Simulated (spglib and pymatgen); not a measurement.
```yaml
crystal:
  lattice:
    - [3.93800, 0.00000, 0.00000]
    - [-1.96900, 3.41041, 0.00000]
    - [0.00000, 0.00000, 6.94590]
  atoms:
    - { symbol: Sm, position: [0.66667, 0.33333, 0.71056] }
    - { symbol: Sm, position: [0.33333, 0.66667, 0.28944] }
    - { symbol: Se, position: [0.00000, 0.00000, 0.00000] }
    - { symbol: O, position: [0.66667, 0.33333, 0.37449] }
    - { symbol: O, position: [0.33333, 0.66667, 0.62551] }
```

Question: Compute the reciprocal basis b1, b2, b3 (a_i·b_j = 2π δ_ij).

Answer: rows in 1/Å:
```
1.5955  0.9212  0.0000
0.0000  1.8424  0.0000
0.0000  0.0000  0.9046
```

Zone volume 2.659 Å⁻³.

Question: How many irreducible k-points remain of a Γ-centred 18×18×8 mesh, with time reversal?

Answer: 266 of 2592.

Structure: Materials Project mp-13972, relaxed with DFT. Worked out with spglib and pymatgen to 0.01 Å.
